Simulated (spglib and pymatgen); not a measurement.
Space group P4mm (No. 99); a = b = 4.1079 Å, c = 15.3429 Å, α = β = γ = 90.00°

| atom | site | symmetry | x | y | z |
|---|---|---|---|---|---|
| La | 1b | 4mm | 0.5000 | 0.5000 | 0.5792 |
| La | 1a | 4mm | 0.0000 | 0.0000 | 0.4198 |
| La | 1a | 4mm | 0.0000 | 0.0000 | 0.9228 |
| Gd | 1b | 4mm | 0.5000 | 0.5000 | 0.0741 |
| Br | 1b | 4mm | 0.5000 | 0.5000 | 0.3190 |
| Br | 1b | 4mm | 0.5000 | 0.5000 | 0.8216 |
| Br | 1a | 4mm | 0.0000 | 0.0000 | 0.1770 |
| Br | 1a | 4mm | 0.0000 | 0.0000 | 0.6813 |
| O | 2c | 2mm. | 0.0000 | 0.5000 | 0.0026 |
| O | 2c | 2mm. | 0.0000 | 0.5000 | 0.5000 |

Task: What layers does a cut along (001) meet, and what is the surface unit cell?

Result: Surface mesh 4.108 Å × 4.108 Å, angle 90.0°, area 16.87 Å². The stacking repeats (up to a lateral shift) every 15.343 Å. Layers (atoms within 0.1 Å grouped), per mesh:

```csv
layer,height (Å),atoms,gap to next (Å)
1,0.00,Br,1.55
2,1.55,La,1.23
3,2.78,O2,1.22
4,3.99,La,1.57
5,5.56,Br,2.15
6,7.71,Br,1.55
7,9.26,La,1.22
8,10.49,O2,1.10
9,11.59,Gd,1.58
10,13.16,Br,2.18
```

Structure: Materials Project mp-1225825, relaxed with DFT. (spglib and pymatgen; tolerance 0.01 Å.)
